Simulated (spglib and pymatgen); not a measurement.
Total pair distribution g(r) of the ideal crystal, all pairs weighted alike, broadened by a Gaussian of σ = 0.08 Å:

```
r (Å) | g(r)
      2.0 |  0.00
      2.1 |  0.01
      2.2 | ## 0.28
      2.3 | ########### 1.47
      2.4 | ############### 2.09
      2.5 | ###### 0.84
      2.6 | # 0.19
      2.7 | ### 0.44
      2.8 | ###### 0.82
      2.9 | ################# 2.31
      3.0 | ############################## 4.13
      3.1 | ####################### 3.10
      3.2 | ######### 1.21
      3.3 | ###### 0.89
      3.4 | ##### 0.62
      3.5 | # 0.20
      3.6 | ## 0.31
      3.7 | ########## 1.32
      3.8 | ########## 1.39
      3.9 | ### 0.39
      4.0 | ### 0.44
      4.1 | ######## 1.12
      4.2 | ######### 1.19
      4.3 | #### 0.58
      4.4 | ## 0.30
      4.5 | #### 0.52
      4.6 | ####### 0.94
      4.7 | ######## 1.17
      4.8 | ######## 1.14
      4.9 | ##### 0.68
      5.0 | ###### 0.81
      5.1 | ########## 1.37
      5.2 | ########## 1.43
      5.3 | ########### 1.48
      5.4 | ######## 1.07
      5.5 | ### 0.39
      5.6 | ### 0.47
      5.7 | ########## 1.37
      5.8 | ############# 1.75
      5.9 | ######## 1.11
      6.0 | ##### 0.69
```

Task: To which candidate does the pair distribution belong?
A. Tb3Co2Ge3, Cmcm (No. 63), a = 4.1591 Å, b = 10.5624 Å, c = 14.0325 Å, α = β = γ = 90.00°
B. Tb(FeGe)2, I4/mmm (No. 139), a = b = 3.9249 Å, c = 10.8678 Å, α = β = γ = 90.00°
C. Tb3(CoGe2)2, C2/m (No. 12), a = 10.7523 Å, b = 4.1641 Å, c = 8.0645 Å, α = γ = 90.00°, β = 107.60°
D. Tb(CoGe)6, P6/mmm (No. 191), a = b = 5.0989 Å, c = 7.8783 Å, α = β = 90.00°, γ = 120.00°

Result: C, Tb3(CoGe2)2, C2/m (No. 12), a = 10.7523 Å, b = 4.1641 Å, c = 8.0645 Å, α = γ = 90.00°, β = 107.60°

Other candidates: Tb(FeGe)2, DFT-relaxed, Materials Project mp-20264; Tb(CoGe)6, DFT-relaxed, Materials Project mp-1104200; Tb3Co2Ge3, DFT-relaxed, Materials Project mp-1188989.

Structure: Materials Project mp-22643, relaxed with DFT. Worked out with spglib and pymatgen to 0.01 Å.
